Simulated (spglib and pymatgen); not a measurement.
**Ge₃Mo₅: a form to analyse**

Space group I4/mcm (No. 140); a = 9.8485 Å, b = 9.8485 Å, c = 4.9637 Å, α = 90.00°, β = 90.00°, γ = 90.00°

| atom | site | symmetry | x | y | z |
|---|---|---|---|---|---|
| Ge | 4a | 422 | 0.0000 | 0.0000 | 0.2500 |
| Ge | 8h | m.2m | 0.1680 | 0.3320 | 0.0000 |
| Mo | 16k | m.. | 0.2298 | 0.0773 | 0.0000 |
| Mo | 4b | -42m | 0.0000 | 0.5000 | 0.2500 |

### Question
Compute the powder pattern for Cu Kα1 radiation (λ = 1.54056 Å).

### Answer
Simulated powder pattern, Cu Kα1, λ = 1.54056 Å (kinematic, ideal powder, no thermal factors, no anomalous dispersion; the 30 strongest lines at most, above 1 %, up to 2θ = 90°):

```tsv
2θ (°)	d (Å)	I/Imax (%)	hkl
36.16	2.482	22	(002)
36.46	2.462	13	(400)
37.55	2.393	45	(321)
38.76	2.321	9.7	(330)
40.68	2.216	51	(202)
40.95	2.202	65	(420)
41.94	2.152	100	(411)
44.81	2.021	43	(222)
52.30	1.748	4.7	(402)
53.34	1.716	18	(521)
54.05	1.695	4.3	(332)
59.30	1.557	6.0	(620)
65.43	1.425	7.7	(442)
65.95	1.415	8.2	(323)
66.34	1.408	6.5	(631)
66.96	1.396	6.0	(532)
67.15	1.393	7.6	(710)+(550)
68.48	1.369	12	(602)
68.99	1.360	22	(413)
71.46	1.319	3.7	(622)
72.34	1.305	6.9	(721)
76.74	1.241	8.9	(004)
77.78	1.227	5.8	(523)
78.72	1.215	6.3	(712)+(552)
80.15	1.197	16	(642)
80.33	1.194	11	(820)
80.99	1.186	3.3	(811)+(741)
83.16	1.161	10	(660)
86.63	1.123	8.9	(831)
88.61	1.103	4.4	(802)
```

Coordinates from mp-17094 of the Materials Project (computed, not measured). (spglib and pymatgen; tolerance 0.01 Å.)
